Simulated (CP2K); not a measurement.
A self-consistent single point of a sheet of SnSe2 (3 atoms in the cell) with CP2K.

Level of theory: PBEsol, GPW, DZVP-MOLOPT-SR-GTH basis, GTH-PBE potentials (GTH_POTENTIALS) run with CP2K.

```yaml
crystal:
  lattice:
    - [3.81246, 0.00000, 0.00000]
    - [-1.90623, 3.30169, 0.00000]
    - [0.00000, 0.00000, 17.09974]
  atoms:
    - { symbol: Sn, position: [0.99910, 0.98688, 0.50141] }
    - { symbol: Se, position: [0.33572, 0.67534, 0.58580] }
    - { symbol: Se, position: [0.66518, 0.33778, 0.41279] }
```

Reference input (self-consistent single point, DFT PBE, GPW, DZVP-MOLOPT-SR-GTH basis, GTH-PBE potentials (GTH_POTENTIALS)): CUTOFF = 400 Ry; REL_CUTOFF = 50 Ry; SMEAR/METHOD = GAUSSIAN; SIGMA = 0.1 eV; KPOINTS/SCHEME = MONKHORST-PACK 5 5 1; XC_FUNCTIONAL = PBE; Sn/BASIS_SET = DZVP-MOLOPT-SR-GTH-q4; Sn/POTENTIAL = GTH-PBE-q4; Se/BASIS_SET = DZVP-MOLOPT-SR-GTH-q6; Se/POTENTIAL = GTH-PBE-q6; METHOD = GPW; EPS_DEFAULT = 1e-10. This run's input differs from it in these lines:

```diff
@@ -42,3 +42,6 @@
     &XC
-      &XC_FUNCTIONAL PBE
+      &XC_FUNCTIONAL
+        &PBE
+          PARAMETRIZATION PBESOL
+        &END PBE
       &END XC_FUNCTIONAL
```

Output (repeated stretches shortened):

```
 SCF WAVEFUNCTION OPTIMIZATION

  Step     Update method      Time    Convergence         Total energy    Change
     1 NoMix/Diag. 0.30E+00      -     0.86541226       -22.5073459973 -2.25E+01
     2 Broy./Diag. 0.30E+00      -     0.08026485       -22.1984858462  3.09E-01
     3 Broy./Diag. 0.30E+00      -     0.07928788       -22.3152316628 -1.17E-01
     4 Broy./Diag. 0.30E+00      -     0.00697024       -22.3563700683 -4.11E-02
     5 Broy./Diag. 0.30E+00      -     0.00158647       -22.3366604341  1.97E-02
     6 Broy./Diag. 0.30E+00      -     0.00165081       -22.3270524851  9.61E-03
   [... 10 lines left out ...]
    17 Broy./Diag. 0.30E+00      -     0.00001658       -22.3174560934  2.21E-05
    18 Broy./Diag. 0.30E+00      -     0.00000536       -22.3174533192  2.77E-06
    19 Broy./Diag. 0.30E+00      -     0.00000185       -22.3174622273 -8.91E-06
    20 Broy./Diag. 0.30E+00      -     0.00000090       -22.3174635034 -1.28E-06
  *** SCF run converged in    20 steps ***

  Overlap energy of the core charge distribution:               0.00000000882481
  Self energy of the core charge distribution:                -47.28550520351638
  Core Hamiltonian energy:                                     10.66987199704592
  Hartree energy:                                              19.48581958459313
  Exchange-correlation energy:                                 -5.18764989037862
  Smearing free energy correction:                             -0.00000000000000
  Fermi energy:                                                -0.07960290588438

  Total energy:                                               -22.31746350343114
  Total energy (extrapolated to sigma->0):                    -22.31746350343114

                     Mulliken Population Analysis

   [... lines left out ...]

 STRESS| Analytical stress tensor [bar]
 STRESS|                        x                   y                   z
 STRESS|      x        2.53012481131E+04  -3.60792772334E+02   4.04632090559E+02
 STRESS|      y       -3.60792772334E+02   2.40731265006E+04  -8.97679812791E+02
 STRESS|      z        4.04632090559E+02  -8.97679812791E+02   3.44678810217E+04
 STRESS| 1/3 Trace                                             2.79474185451E+04
```

The run converged in 20 iterations. Against the reference run the largest force goes from 1.987 to 1.958 eV/Å and the gap on the mesh goes from 1.256 to 1.189 eV.

The starting cell was generated: these elements placed on a structure prototype, without a prior relaxation; it need not be a known phase or ordering of this composition. Its atoms were displaced at random. Values carry the incompleteness of an atom-centred basis. The potentials were made for another functional than the one used. Forces in this geometry exceed 1 eV/Å.
